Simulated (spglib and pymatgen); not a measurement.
Total pair distribution g(r) of the ideal crystal, all pairs weighted alike, broadened by a Gaussian of σ = 0.08 Å:

```
r (Å) | g(r)
      0.6 |  0.00
      0.7 |  0.01
      0.8 | #### 0.23
      0.9 | ####################### 1.40
      1.0 | ############################## 1.87
      1.1 | ######### 0.53
      1.2 | # 0.03
      1.3 |  0.00
      1.4 |  0.00
      1.5 |  0.00
      1.6 |  0.00
      1.7 | # 0.03
      1.8 | ####### 0.43
      1.9 | ######################### 1.54
      2.0 | ########################### 1.67
      2.1 | ############### 0.94
      2.2 | ############## 0.85
      2.3 | ######### 0.57
      2.4 | ####### 0.40
      2.5 | ############ 0.76
      2.6 | ##################### 1.31
      2.7 | ########################## 1.61
      2.8 | ########################### 1.68
      2.9 | ############################ 1.72
      3.0 | ################### 1.18
      3.1 | ############### 0.93
      3.2 | ################## 1.13
      3.3 | ################ 0.98
      3.4 | ############# 0.78
      3.5 | ########## 0.61
      3.6 | ######### 0.59
      3.7 | ############ 0.76
      3.8 | ############# 0.81
      3.9 | ################# 1.05
      4.0 | ################ 0.99
      4.1 | ################# 1.03
      4.2 | ################# 1.09
      4.3 | ############## 0.89
      4.4 | ############## 0.86
      4.5 | ############### 0.96
      4.6 | ################ 1.02
      4.7 | ################## 1.13
      4.8 | ########################### 1.69
      4.9 | ########################## 1.60
      5.0 | ################ 1.01
      5.1 | ############# 0.79
      5.2 | ############# 0.79
      5.3 | ############### 0.93
      5.4 | ############### 0.95
      5.5 | ############### 0.95
      5.6 | ############### 0.92
      5.7 | ################ 0.97
      5.8 | ################## 1.11
      5.9 | ################# 1.03
      6.0 | ############## 0.86
```

Question: Pick the candidate that matches the pair distribution.
A) TeHO3, Pna2₁ (No. 33), a = 11.9846 Å, b = 8.3279 Å, c = 4.8350 Å, α = β = γ = 90.00°
B) MgTe2O5, Pbcn (No. 60), a = 7.2870 Å, b = 10.6718 Å, c = 5.9631 Å, α = β = γ = 90.00°
C) Li2TeO3, C2/m (No. 12), a = 5.1133 Å, b = 9.4377 Å, c = 7.6226 Å, α = γ = 90.00°, β = 94.57°
D) Pr2Te4O11, C2/c (No. 15), a = 12.7113 Å, b = 5.2676 Å, c = 16.4229 Å, α = γ = 90.00°, β = 105.57°

Answer: A, TeHO3, Pna2₁ (No. 33), a = 11.9846 Å, b = 8.3279 Å, c = 4.8350 Å, α = β = γ = 90.00°

Other candidates: Li2TeO3, DFT-relaxed, Materials Project mp-865750; MgTe2O5, DFT-relaxed, Materials Project mp-5746; Pr2Te4O11, DFT-relaxed, Materials Project mp-2980.

Coordinates from mp-625630 of the Materials Project (computed, not measured). Worked out with spglib and pymatgen to 0.01 Å.
